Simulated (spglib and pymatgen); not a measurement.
Space group Immm (No. 71); a = 4.3170 Å, b = 9.6162 Å, c = 12.3410 Å, α = β = γ = 90.00°

```json
[
 {"atom": "Dy", "site": "4i", "symmetry": "mm2", "x": "0.0000", "y": "0.0000", "z": "0.3178"},
 {"atom": "Dy", "site": "2a", "symmetry": "mmm", "x": "0.0000", "y": "0.0000", "z": "0.0000"},
 {"atom": "Co", "site": "8l", "symmetry": "m..", "x": "0.0000", "y": "0.2729", "z": "0.1074"},
 {"atom": "Co", "site": "4h", "symmetry": "m2m", "x": "0.0000", "y": "0.1955", "z": "0.5000"},
 {"atom": "Sn", "site": "8l", "symmetry": "m..", "x": "0.0000", "y": "0.3410", "z": "0.3231"},
 {"atom": "Sn", "site": "2d", "symmetry": "mmm", "x": "0.0000", "y": "0.5000", "z": "0.0000"}
]
```

Problem. Compute the powder pattern for Fe Kα radiation (λ = 1.93735 Å).

Solution. Simulated powder pattern, Fe Kα, λ = 1.93735 Å (kinematic, ideal powder, no thermal factors, no anomalous dispersion; the 30 strongest lines at most, above 1 %, up to 2θ = 90°):

| 2θ (°) | I/Imax (%) | hkl |
|---|---|---|
| 14.67 | 3.4 | (011) |
| 28.48 | 3.6 | (110) |
| 36.31 | 6.9 | (121) |
| 37.96 | 100 | (103) |
| 43.81 | 17 | (024) |
| 44.22 | 68 | (130) |
| 44.99 | 67 | (123) |
| 45.05 | 72 | (033) |
| 47.52 | 11 | (040) |
| 48.14 | 45 | (132) |
| 51.24 | 6.9 | (042) |
| 53.33 | 61 | (200) |
| 53.75 | 29 | (105) |
| 55.79 | 18 | (141) |
| 56.19 | 23 | (006) |
| 58.70 | 8.9 | (134) |
| 59.33 | 19 | (125) |
| 59.38 | 14 | (035) |
| 61.63 | 6.8 | (026) |
| 71.40 | 8.2 | (224) |
| 72.32 | 37 | (233) |
| 74.15 | 16 | (136) |
| 74.19 | 6.2 | (240) |
| 74.37 | 10 | (060) |
| 77.10 | 4.2 | (242) |
| 77.62 | 7.7 | (127) |
| 81.16 | 17 | (206) |
| 83.89 | 11 | (235) |
| 85.85 | 5.8 | (226) |
| 86.69 | 35 | (163) |

The structure is the DFT-relaxed one (GGA, GGA+U or r2SCAN) of Materials Project entry mp-20703. Worked out with spglib and pymatgen to 0.01 Å.
